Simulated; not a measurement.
# Na on Pt(111): change of the work function, part 2 of 4

How does one ordered layer of Na (fcc site) change the work function of Pt(111), and what dipole does each adsorbate carry?

Plane-wave DFT, PBE, built-in PAW.

So far, work function, upper face (eV): step 2 (the clean slab) 5.70.

**3. Adsorbate added**

System of this step: Na/Pt(111). The cell holds 17 atoms: 16 Pt and 1 Na. Cell: a = 5.544 Å, b = 5.544 Å, c = 27.643 Å, α = 90.0°, β = 90.0°, γ = 60.0°. Vacuum lies along c.

The clean slab as it ended is repeated in the plane and the adsorbate is set on one face; the cell's size fixes the coverage, and the k-mesh shrinks with it to keep the sampling density about even. Adsorbate and upper layers relax, since the dipole depends on the height.

Input file input.yaml:

```yaml
crystal:
  lattice:
    - [5.5437171645, 1.0e-10, 0.0]
    - [2.7718585822, 4.8009998959, 0.0]
    - [0.0, 0.0, 27.6430424182]
  atoms:
    - { symbol: Pt, position: [0.0, 0.0, 0.3255792132] }
    - { symbol: Pt, position: [0.1666666667, 0.1666666667, 0.4074520049] }
    - { symbol: Pt, position: [0.3333333333, 0.3333333333, 0.4909001095] }
    - { symbol: Pt, position: [0.0, 0.0, 0.5753886715] }
    - { symbol: Pt, position: [0.0, 0.5, 0.3255792132] }
    - { symbol: Pt, position: [0.1666666667, 0.6666666667, 0.4074520049] }
    - { symbol: Pt, position: [0.3333333333, 0.8333333333, 0.4909001095] }
    - { symbol: Pt, position: [0.0, 0.5, 0.5753886715] }
    - { symbol: Pt, position: [0.5, 0.0, 0.3255792132] }
    - { symbol: Pt, position: [0.6666666667, 0.1666666667, 0.4074520049] }
    - { symbol: Pt, position: [0.8333333333, 0.3333333333, 0.4909001095] }
    - { symbol: Pt, position: [0.5, 0.0, 0.5753886715] }
    - { symbol: Pt, position: [0.5, 0.5, 0.3255792132] }
    - { symbol: Pt, position: [0.6666666667, 0.6666666667, 0.4074520049] }
    - { symbol: Pt, position: [0.8333333333, 0.8333333333, 0.4909001095] }
    - { symbol: Pt, position: [0.5, 0.5, 0.5753886715] }
    - { symbol: Na, position: [0.1666666667, 0.1666666667, 0.6744207868] }
kpoints:
  mp_grid: { grid: [6, 6, 1] }
hamiltonian:
  xc: pbe
scf:
  occupations: { method: fermi_dirac, width: 0.1 }
  convergence: { dr2_threshold: 1.0e-08 }
efield:
  axis: 3
  dipole_correction: true
  ramp_position: 0.97
  ramp_width: 0.06
relax:
  f_tol: 0.02
  max_steps: 60
  constraints: [{ sites: [0, 1, 4, 5, 8, 9, 12, 13] }]
output:
  bader: true
  dos: { projected: true, e_range: [-8, 4] }
  write_potential: true
  write_density: true
  volumetric_format: npy
  elf: true
```

On the command line:

```console
$ dft run input.yaml --threads 4 --pin off --max-ram 6144MiB --backend cpu --events-out ev --progress --plain --runs-dir out
```

Numbers of over 12 decimals in the logs are rounded to 6 here.

The program printed:

```text
[...]
Crystal: 17 atoms, lattice volume = 735.730 Å³
Basis set: ecut = 420 eV, 14397 PW (Γ), exchange–correlation on 80×80×384 points (8 copies of the dense FFT grid, shifted against one another)
Bands: 179, of which v1, the nominal top of the filled ones, is band 149 counted from 1 (148 counted from 0)
Symmetry: 6 space group operations
[...]
k-points: 7 of 36 (time reversal used)
[...]
SCF iter   1: F=—  HF=-201851.587082 eV  |F-HF|=—  |Δ(HF+E_count)|=         —  Δρ=7.97e-3  dr2=7.49e0  ethr=1.77e-3  p=0.536 e·Å  D=1.32e-1 V/Å  ΔV_dip=-3.64 eV  dr2_dipole=2.25e0  V_vac-E_F(+/−)=1.53/5.17 eV  ⟨swp⟩=7.6  Hψ=5133  notcnv=0  defer=51
[...]
SCF iter  13: F=-201851.516161 eV  HF=-201851.516161 eV  |F-HF|=2.36e-9  |Δ(HF+E_count)|=   4.48e-9  Δρ=4.20e-7  dr2=6.78e-9  ethr=3.37e-12  p=0.564 e·Å  D=1.39e-1 V/Å  ΔV_dip=-3.84 eV  dr2_dipole=5.51e-10  V_vac-E_F(+/−)=1.83/5.66 eV  ⟨swp⟩=16.0  Hψ=9147  notcnv=0
SCF 1 converged in 13 iterations: F = -201851.516161 eV  dr2 = 6.78e-9
[...]
relax step   1: F+E_penalty+E_count = -201851.51616136 eV  Δ(F+E_penalty+E_count) = +0.000e0 eV  max|allowed force component| = 8.739e-1 eV/Å  Δτ_max = 0.0000 Å  (13 SCF iters, accepted)
[...]
SCF iter   1: F=—  HF=-201851.657427 eV  |F-HF|=—  |Δ(HF+E_count)|=         —  Δρ=3.42e-3  dr2=2.81e-1  ethr=7.92e-5  p=0.564 e·Å  D=1.39e-1 V/Å  ΔV_dip=-3.84 eV  dr2_dipole=6.85e-2  V_vac-E_F(+/−)=1.84/5.68 eV  ⟨swp⟩=1.4  Hψ=3751  notcnv=0  defer=75
[...]
eigensolver tolerance schedule calibrated: the retry pair's looser diagonalisation under-reported the residual by θ = 0.16 (0.10/decade); ethr = c·dr2/N_el runs at the constant in force after the calibration composes with the one it found (an armed cap, an earlier calibration), c = 9.4e-2
[...]
SCF iter   2: F=—  HF=-201851.648775 eV  |F-HF|=—  |Δ(HF+E_count)|=   8.65e-3  Δρ=1.41e-3  dr2=4.07e-2  ethr=7.92e-5  p=0.577 e·Å  D=1.42e-1 V/Å  ΔV_dip=-3.92 eV  dr2_dipole=6.77e-3  V_vac-E_F(+/−)=1.74/5.67 eV  ⟨swp⟩=2.0  Hψ=1987  notcnv=0  defer=75
[...]
SCF iter  12: F=-201851.644441 eV  HF=-201851.644441 eV  |F-HF|=2.33e-10  |Δ(HF+E_count)|=   5.36e-9  Δρ=4.10e-7  dr2=3.18e-9  ethr=3.17e-12  p=0.590 e·Å  D=1.45e-1 V/Å  ΔV_dip=-4.01 eV  dr2_dipole=1.97e-10  V_vac-E_F(+/−)=1.66/5.66 eV  ⟨swp⟩=13.9  Hψ=8410  notcnv=0
SCF 2 converged in 12 iterations: F = -201851.644441 eV  dr2 = 3.18e-9
[...]
relax step   2: F+E_penalty+E_count = -201851.64444148 eV  Δ(F+E_penalty+E_count) = -1.283e-1 eV  max|allowed force component| = 6.630e-1 eV/Å  Δτ_max = 0.1375 Å  (12 SCF iters, accepted)
SCF iter   1: F=—  HF=-201851.727434 eV  |F-HF|=—  |Δ(HF+E_count)|=         —  Δρ=1.81e-3  dr2=1.58e-1  ethr=1.19e-3  p=0.590 e·Å  D=1.45e-1 V/Å  ΔV_dip=-4.01 eV  dr2_dipole=4.14e-2  V_vac-E_F(+/−)=1.67/5.68 eV  ⟨swp⟩=4.0  Hψ=2390  notcnv=0  defer=69
[...]
SCF iter  11: F=-201851.725593 eV  HF=-201851.725593 eV  |F-HF|=9.31e-10  |Δ(HF+E_count)|=   1.36e-8  Δρ=6.09e-7  dr2=7.17e-9  ethr=3.37e-12  p=0.589 e·Å  D=1.45e-1 V/Å  ΔV_dip=-4.01 eV  dr2_dipole=1.43e-11  V_vac-E_F(+/−)=1.65/5.66 eV  ⟨swp⟩=14.1  Hψ=8719  notcnv=0
SCF 3 converged in 11 iterations: F = -201851.725593 eV  dr2 = 7.17e-9
[...]
relax step   3: F+E_penalty+E_count = -201851.72559335 eV  Δ(F+E_penalty+E_count) = -8.115e-2 eV  max|allowed force component| = 9.200e-2 eV/Å  Δτ_max = 0.1985 Å  (11 SCF iters, accepted)
[...]
relax step   4: F+E_penalty+E_count = -201851.72884217 eV  Δ(F+E_penalty+E_count) = -3.249e-3 eV  max|allowed force component| = 2.990e-2 eV/Å  Δτ_max = 0.0483 Å  (10 SCF iters, accepted)
SCF iter   1: F=—  HF=-201851.728393 eV  |F-HF|=—  |Δ(HF+E_count)|=         —  Δρ=3.98e-4  dr2=6.82e-4  ethr=3.66e-6  p=0.585 e·Å  D=1.44e-1 V/Å  ΔV_dip=-3.98 eV  dr2_dipole=1.87e-9  V_vac-E_F(+/−)=1.68/5.66 eV  ⟨swp⟩=2.4  Hψ=2241  notcnv=0  defer=77
[...]
SCF iter   9: F=-201851.729344 eV  HF=-201851.729344 eV  |F-HF|=4.37e-10  |Δ(HF+E_count)|=   9.87e-9  Δρ=2.85e-7  dr2=3.13e-9  ethr=3.37e-12  p=0.587 e·Å  D=1.44e-1 V/Å  ΔV_dip=-3.99 eV  dr2_dipole=3.50e-10  V_vac-E_F(+/−)=1.67/5.66 eV  ⟨swp⟩=11.7  Hψ=8194  notcnv=0
SCF 5 converged in 9 iterations: F = -201851.729344 eV  dr2 = 3.13e-9
relax step   5: F+E_penalty+E_count = -201851.72934378 eV  Δ(F+E_penalty+E_count) = -5.016e-4 eV  max|allowed force component| = 1.482e-3 eV/Å  Δτ_max = 0.0138 Å  (9 SCF iters, accepted)
NSCF: frozen V_eff on 7 k-points
[...]
WARN: The input density's exchange-correlation potential varies sharply where the density is thin. Do not read a vacuum level from v_tot or v_xc, or from such a field of the output density. On a cell that repeats whose density bears no net charge and no dipole along the vacuum's axis use v_es (v_loc + v_h of the components); under efield.dipole_correction with no amplitude use v_es + v_field, which holds any external [...]
SCF converged after 9 iterations
Free energy (F): -201851.729344 eV
[...]
Internal energy: -201850.861823 eV  (E = F + TS)
E sigma→0 (E₀):  -201851.295583 eV
Entropy (-TS):   -0.867521 eV (-51.031 meV/atom)
Fermi energy:    5.409367 eV
Dipole field:    D = 0.144315 V/Å  (p = 0.586770 e·Å, saw-weighted, corrected)
Work function:   Φ+ = 1.6663 eV   Φ− = 5.6556 eV
[...]
--- Forces (eV/Å), atoms counted from 1 ---
  atom   1  Pt     0.00304304     0.00175690    -0.48799326
  atom   2  Pt    -0.00000000     0.00000000     0.52922660
  atom   3  Pt    -0.00026527    -0.00015315     0.00070114
  atom   4  Pt    -0.00026776    -0.00015459     0.00036049
  atom   5  Pt     0.00000000    -0.00351380    -0.48799326
  atom   6  Pt     0.03469517    -0.02003127     0.46709081
  atom   7  Pt    -0.00000000     0.00030630     0.00070114
  atom   8  Pt    -0.00000000     0.00030918     0.00036049
  atom   9  Pt    -0.00304304     0.00175690    -0.48799326
  atom  10  Pt    -0.00000000     0.04006253     0.46709081
  atom  11  Pt     0.00026527    -0.00015315     0.00070114
  atom  12  Pt     0.00026776    -0.00015459     0.00036049
  atom  13  Pt     0.00000000     0.00000000    -0.46961844
  atom  14  Pt    -0.03469517    -0.02003127     0.46709081
  atom  15  Pt    -0.00000000     0.00000000    -0.00086393
  atom  16  Pt     0.00000000    -0.00000000    -0.00072705
  atom  17  Na     0.00000000     0.00000000     0.00148227
  max |Σ_I F_I| component: 2.30e-5 eV/Å
--- Band table (eV; the first three rows and the last of 7) ---
  k-point 0: bands = [... 145 lower, 5.7489, 5.7489, 5.9986, 6.0014, 6.0014, 6.0321, 6.0325, 6.0325, ... 26 higher]
  k-point 1: bands = [... 145 lower, 5.5003, 5.5172, 5.5282, 5.5372, 5.6951, 5.7316, 5.7326, 5.7651, ... 26 higher]
  k-point 2: bands = [... 145 lower, 5.0050, 5.0428, 5.3817, 5.3985, 5.4004, 5.4595, 5.6998, 5.7116, ... 26 higher]
  k-point 6: bands = [... 145 lower, 4.9900, 5.0168, 5.0443, 5.0490, 5.0920, 5.1329, 5.1516, 5.1615, ... 26 higher]
--- Relaxed structure (5 steps of the walk, 5 accepted, 0 SCFs on fresh bases) ---
  F+E_penalty+E_count = -201851.72934378 eV   max|allowed force component| = 1.482e-3 eV/Å
  atoms:
    - { symbol: Pt, position: [-1.7959490104491818e-17, -1.795949010449182e-17, 0.325579] }
    - { symbol: Pt, position: [0.166667, 0.166667, 0.407452] }
    - { symbol: Pt, position: [0.333678, 0.333678, 0.491464] }
    - { symbol: Pt, position: [-0.00171625, -0.00171625, 0.575847] }
    - { symbol: Pt, position: [2.7755575615628914e-17, 0.5, 0.325579] }
    - { symbol: Pt, position: [0.166667, 0.666667, 0.407452] }
    - { symbol: Pt, position: [0.333678, 0.832645, 0.491464] }
    - { symbol: Pt, position: [-0.00171625, 0.503432, 0.575847] }
    - { symbol: Pt, position: [0.500000, -1.7959490103280128e-17, 0.325579] }
    - { symbol: Pt, position: [0.666667, 0.166667, 0.407452] }
    - { symbol: Pt, position: [0.832645, 0.333678, 0.491464] }
    - { symbol: Pt, position: [0.503432, -0.00171625, 0.575847] }
    - { symbol: Pt, position: [0.500000, 0.5, 0.325579] }
    - { symbol: Pt, position: [0.666667, 0.666667, 0.407452] }
    - { symbol: Pt, position: [0.833333, 0.833333, 0.490475] }
    - { symbol: Pt, position: [0.500000, 0.5, 0.578144] }
    - { symbol: Na, position: [0.166667, 0.166667, 0.661020] }
--- Bader charges: 17 sites ---
  site symbol  charge [e]  shift [e]
     0     Pt     -0.0418     0.0000
     1     Pt      0.0482     0.0000
     2     Pt      0.0275     0.0000
     3     Pt     -0.2411     0.0000
     4     Pt     -0.0417     0.0000
     5     Pt      0.0465     0.0000
     6     Pt      0.0275     0.0000
     7     Pt     -0.2411     0.0000
     8     Pt     -0.0417     0.0000
     9     Pt      0.0465     0.0000
    10     Pt      0.0275     0.0000
    11     Pt     -0.2411     0.0000
    12     Pt     -0.0413     0.0000
    13     Pt      0.0465     0.0000
    14     Pt      0.0217     0.0000
    15     Pt     -0.1735     0.0000
    16     Na      0.7713     0.0001
  estimated error of the sums over rays = 4.6e-4 e
```

It took 3.3 min on 4 threads of Arm Neoverse V1, shared host; peak memory 3.1 GiB.

Relaxation path:

| step | energy less that of the first step (eV) | largest force component (eV/Å) |
| --- | --- | --- |
| 1 | 0.0000 | 0.8739 |
| 2 | -0.1283 | 0.6630 |
| 3 | -0.2094 | 0.0920 |
| 4 | -0.2127 | 0.0299 |
| 5 | -0.2132 | 0.0015 |

The run keeps the 6 symmetry operations that it works with, so distortions that break them were not tested.

The atoms that moved most (Å):

| atom | dx | dy | dz | length |
| --- | --- | --- | --- | --- |
| Na17 | 0.000 | 0.000 | -0.370 | 0.370 |
| Pt16 | 0.000 | 0.000 | 0.076 | 0.076 |
| Pt4 | -0.014 | -0.008 | 0.013 | 0.021 |
| Pt8 | 0.000 | 0.016 | 0.013 | 0.021 |
| Pt12 | 0.014 | -0.008 | 0.013 | 0.021 |
| Pt3 | 0.003 | 0.002 | 0.016 | 0.016 |
| Pt7 | 0.000 | -0.003 | 0.016 | 0.016 |
| Pt11 | -0.003 | 0.002 | 0.016 | 0.016 |

This step gave:

* energy at zero smearing: -201851.2956 eV
* work function, upper face: 1.666 eV
* work function, lower face: 5.656 eV
* dipole along the normal: 0.5868 e·Å
* step between the vacuum levels: -3.989 eV

Running mean over 2.263 Å of the planar mean; the ramp of the sawtooth is left out. The electron's electrostatic potential energy less the Fermi level by z:

z (Å), electron's electrostatic potential energy less the Fermi level (eV) and a bar from the least value:
```
      3.5        5.7 ##############################
      4.0        5.7 ##############################
      4.5        5.7 ##############################
      5.0        5.7 ##############################
      5.5        5.6 ##############################
      6.0        5.6 ##############################
      6.5        5.4 ##############################
      7.0        4.6 ############################
      7.5        1.2 #######################
      8.0       -5.0 ############
      8.5      -10.0 ####
      9.0      -11.6 #
      9.5      -11.9 
     10.0      -12.1 
     10.5      -12.1 
     11.0      -12.2 
     11.5      -12.1 
     12.0      -11.7 #
     12.5      -11.5 #
     13.0      -11.8 #
     13.5      -12.0 
     14.0      -11.7 #
     14.5      -11.0 ##
     15.0      -10.9 ##
     15.5      -11.5 #
     16.0      -11.5 #
     16.5       -9.8 ####
     17.0       -5.3 ###########
     17.5       -0.7 ###################
     18.0        1.2 ######################
     18.5        1.0 ######################
     19.0        0.8 ######################
     19.5        1.1 ######################
     20.0        1.5 #######################
     20.5        1.6 #######################
     21.0        1.6 #######################
     21.5        1.6 #######################
     22.0        1.7 #######################
     22.5        1.7 #######################
     23.0        1.7 #######################
     23.5        1.7 #######################
     24.0        1.7 #######################
```

The density of states has structure finer than the step of the table below, so its rows give means over 0.5 eV, whole bins alone (the curve runs from -8 to 1.98 eV). Peaks (eV: height): -4.42: 42.7, -3.22: 49.3, -3.13: 45.7, -3.07: 50.8, -3.01: 52.9, -2.95: 66.6, -0.54: 44.2.

Density of states against energy, zero at the Fermi level; means over each step:

| energy (eV) | density of states (states/eV a cell) |
| --- | --- |
| -7.5 | 2.29 |
| -7.0 | 5.47 |
| -6.5 | 12.1 |
| -6.0 | 17.7 |
| -5.5 | 22.5 |
| -5.0 | 15.5 |
| -4.5 | 18.4 |
| -4.0 | 22.4 |
| -3.5 | 29.9 |
| -3.0 | 37.2 |
| -2.5 | 18.5 |
| -2.0 | 24.7 |
| -1.5 | 23.5 |
| -1.0 | 27.5 |
| -0.5 | 23.9 |
| 0.0 | 27.1 |
| 0.5 | 10.3 |
| 1.0 | 5.10 |
| 1.5 | 7.02 |

Projected DOS per atom over height of the atomic layer and energy from the Fermi level. Layers: Pt4 Pt4 Pt4 Pt4 Na from below.

Ten even steps from '0' (0.00 states/eV) to '9' (2.57 states/eV), each cell a mean:
```
11111
00002
11113
22220
68751
65470
75570
74570
63560
54460
84570
97790
66660
35640
44540
33430
46640
36520
24410
12110
00000
00000
```
Columns: height of the atomic layer (Å) from 9 to 18.3; rows upwards: energy from the Fermi level (eV) from -7.96 to 1.95.

Valence density in the ca plane at fractional y = 0.167, with atoms of Pt and Na within 0.2 Å of it. It is the smooth field of the valence electrons, not physical close to the nuclei.

Ten steps, logarithmic in the rise over the least value, from '0' (0 e/Å³) to '9' (16 e/Å³), each cell a mean:
```
54322222222455322345421000000000000000000000
54322232222455322345421000000000000000000000
43223455322344322234321000000000000000000000
22225787532222211122211000000000000000000000
22236898632222111122110000000000000000000000
22235888632222111122210000000000000000000000
33224676422233211233221000000000000000000000
54222333222344322345421000000000000000000000
54322222212455422355421000000000000000000000
44222343222344322344321001000000000000000000
32224676422233211223221135420000000000000000
22235888632222111122211269840000000000000000
22236898632222111112111279951000000000000000
22225787532222211122211157630000000000000000
43223454322333322234321112200000000000000000
```
Columns run along c (16.0 Å, from fractional 0.33 to 0.91 of the cell), rows up along a (5.5 Å). Atoms in or near the plane, at fractional coordinates: Pt at (0.41, 0.17), Pt at (0.41, 0.67), Na at (0.66, 0.17).

Electrostatic potential energy in the ca plane at fractional y = 0.167, with atoms of Pt and Na within 0.2 Å of it. With pseudopotentials it is smooth inside the atoms' cores, unlike the true potential.

Ten even steps from '0' (-54 eV) to '9' (9 eV), each cell a mean:
```
46899988998745799854689999999999999999999999
46899888998745799855689999999999999999999999
78898645899877899877899999999999999999999999
89985100489988999999999999999999999999999999
99983000279999999999999999999999999999999999
99984000389999999999999999999999999999999999
88997312689888999988899999999999999999999999
56899878899756899865799999999999999999999999
46899989998644789854689999999999999999999999
57899877899756799866799998899999999999999999
88997312689888999988999976689999999999999999
99984000389999999999999840168999999999999999
99983000279999999999999830068999999999999999
89985100489999999999999862478999999999999999
67898645899877899877899988889999999999999999
```
Columns run along c (16.0 Å, from fractional 0.33 to 0.91 of the cell; values clipped at the 3rd and 97th percentile), rows up along a (5.5 Å). Atoms in or near the plane, at fractional coordinates: Pt at (0.41, 0.17), Pt at (0.41, 0.67), Na at (0.66, 0.17).

ELF in the ca plane at fractional y = 0.167, with atoms of Pt and Na within 0.2 Å of it. It is the smooth field of the valence electrons, not physical close to the nuclei.

Ten even steps from '0' (0.00) to '9' (0.67), each cell a mean:
```
65433343333566433456544300000000000000000000
65433343333566433456544321000000000000000000
44334566433444433344443321100000000000000000
33335899633333322334433221100000000000000000
33336999733333221234433211000000000000000000
33336999733333222234433211100000000000000000
43334787533344322344433321100000000000000000
55433444333455433455544331100000000000000000
65433343333566433456544310000000000000000000
54333444333455433445444101100000000000000000
43334787533344322334442147740000000000000000
33336999733333222234441286772000100000000000
33336999733333221234431284682000100000000000
33335899633333322334442168861000100000000000
44334565433444433344443114410000000000000000
```
Columns run along c (16.0 Å, from fractional 0.33 to 0.91 of the cell), rows up along a (5.5 Å). Atoms in or near the plane, at fractional coordinates: Pt at (0.41, 0.17), Pt at (0.41, 0.67), Na at (0.66, 0.17).

The relaxation took 5 steps and lowered the energy by 0.21 eV; the largest force on the free atoms ends at 0.0015 eV/Å.

By hand: a sheet of dipoles makes a step −p/(ε₀A) in the electron's potential. With e/ε₀ = 180.95 V·Å, p = 0.5868 e·Å and A = 26.62 Å², that is −180.95 × (0.5868) / 26.62 = -3.989 eV, and the two vacuum levels of the run differ by -3.989 eV.

The covered face has 1.67 eV, -4.04 eV against the clean one; the bare back face has moved by -0.02 eV, a measure of how thin the slab is.

**4. Work function against coverage**

This step: plane-wave DFT, PBE, built-in PAW; work function against coverage.

The runs are now put side by side.

This step gave:

- work function of the clean face: 5.703 eV
- largest change of the work function: -4.037 eV

Work function of the covered face against coverage:

| coverage (adsorbates/nm²) | work function of the covered face (eV) |
| --- | --- |
| 0.00 | 5.70 |
| 3.76 | 1.67 |

The dipole per adsorbate comes from the change of the cell's dipole. Coverage, by row:

| coverage (1/nm²) | coverage (ML) | work function (eV) | change (eV) | dipole per adsorbate, positive end outwards (debye) | mean height of the added atoms over the highest substrate atom (Å) |
| --- | --- | --- | --- | --- | --- |
| 3.757 | 0.25 | 1.666 | -4.037 | 2.841 | 2.291 |

[end of part 2 of 4]

[Logs are printed without paths, hosts, clocks, repeated set-up lines and the standing remarks that a program may print on its own settings, such as how far it seeks lower states.]

[Hosts, paths, dates, database ids (printed as entryN), source tags and the programs' standing remarks are cut or masked in the printed files.]

[Maps of the electrostatic potential energy from the program leave out the sawtooth potential of an applied field or a dipole correction, so their vacuum need not be flat; planar profiles and work functions include it.]

[The density of states shown here was stored with 400 of the rows of the run's finer table, so its peaks can read low, often by over a quarter, or be missed, and its means over a window can be off by a tenth or more.]
